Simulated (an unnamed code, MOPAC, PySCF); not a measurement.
Isomers of CH5GaO2: 1 is [CH3][Ga]([OH])[OH], 2 is C[O][GaH][OH]; one conformer of each (the lowest of an xTB search), B3LYP-D3(BJ)/def2-TZVP minima.
Isomer 1 (charge 0, multiplicity 1):
```
atom    x (Å)    y (Å)    z (Å)
----  -------  -------  -------
C     -1.4631  -0.1344   0.1204
Ga     0.4667   0.1652  -0.0387
O      1.1594   1.8174  -0.1140
O      1.7615  -1.0869  -0.1297
H     -1.8368  -0.6562  -0.7609
H     -1.9781   0.8203   0.2126
H     -1.6817  -0.7450   0.9965
H      2.1191   1.8166  -0.1930
H      1.4531  -1.9970  -0.0932
```
Isomer 2 (charge 0, multiplicity 1):
```xyz
9

C     -1.508     0.281    -0.118
O     -0.684    -0.875    -0.078
Ga     1.091    -0.821    -0.186
O      1.720     0.856    -0.351
H     -0.936     1.207    -0.230
H     -2.204     0.200    -0.958
H     -2.091     0.343     0.805
H      1.936    -2.115    -0.136
H      2.677     0.923    -0.412
```

No zero-point or thermal terms.

Rows in 6-31G* carry no dispersion term and start afresh at each structure (6-31G* with six Cartesian d functions); the Pople sets are all-electron and without relativity. The state that PM7 reach isn't checked; PM7 holds dispersion and hydrogen-bond terms.

Codes used: unnamed code (Gaussian orbitals); MOPAC for PM7 (differences of heats of formation); PySCF for 6-31G* rows, the dispersion terms. Values without a source in brackets are computed.

Problem. One of these levels gives 17.55 kcal/mol for the electronic energy of isomer 2 less that of isomer 1. Name it.
A. revPBE-D4/def2-TZVPP
B. BP86/6-31G*
C. PM7

Solution. B, BP86/6-31G*. The others give 8.01 (PM7), 22.26 (revPBE-D4/def2-TZVPP)

The unnamed code is a program for electronic structure.
